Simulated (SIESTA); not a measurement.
Band structure of Mg7Ga (P1, 8 atoms in the cell).

```yaml
crystal:
  lattice:
    - [6.25754, 0.00000, 0.00000]
    - [-3.12877, 5.41919, 0.00000]
    - [0.00000, 0.00000, 5.04361]
  atoms:
    - { symbol: Mg, position: [0.49301, 0.99382, 0.98831] }
    - { symbol: Mg, position: [0.51437, 0.49991, 0.00643] }
    - { symbol: Mg, position: [0.99571, 0.49445, 0.00528] }
    - { symbol: Mg, position: [0.17833, 0.84302, 0.50265] }
    - { symbol: Mg, position: [0.64985, 0.82943, 0.48802] }
    - { symbol: Mg, position: [0.16939, 0.33177, 0.51443] }
    - { symbol: Mg, position: [0.66252, 0.34042, 0.49021] }
    - { symbol: Ga, position: [0.00348, 0.00052, 0.00468] }
```

Computed with LDA PW92, numerical atomic orbitals DZP, PseudoDojo LDA standard norm-conserving potentials (rewritten from UPF to PSML) in SIESTA 5.4.2.

Settings: XC.functional = LDA; XC.authors = PW92; potentials = PseudoDojo LDA standard; PAO.BasisSize = DZP; PAO.EnergyShift = 0.005 Ry; MeshCutoff = 400 Ry; kgrid.MonkhorstPack = 3 3 3; OccupationFunction = FD; ElectronicTemperature = 1160.45 K; MaxSCFIterations = 150; SCF.Mixer.Method = Pulay; SCF.Mixer.Weight = 0.1; SCF.Mixer.History = 6; SCF.DM.Tolerance = 1.0E-04.

The starting cell comes from a database of computed structures (which also holds hypothetical and non-ambient phases and stackings), without a prior relaxation at this level. Its atoms were displaced at random from the sites of space group no. 187. Values carry the incompleteness of an atom-centred basis.

Levels in eV from the Fermi level, bands 38 to 43:
```
point     38     39     40     41     42     43
-----  -----  -----  -----  -----  -----  -----
Γ      -2.45  -2.33  -2.28  -1.97  -1.32   2.18
M      -0.95  -0.85  -0.53  -0.25   0.62   0.97
K      -0.90  -0.88  -0.71  -0.12  -0.01   0.13
A      -1.70  -1.47  -1.32  -1.21  -1.17  -0.52
L      -2.77  -2.48  -2.27  -2.13   1.91   2.29
H      -4.32  -4.18  -0.08   0.05   0.46   0.56
```

Bands cross the Fermi level along this path, so the cell is metallic at this level.

Higher empty bands are left out: an atom-centred basis made for the valence describes them poorly.
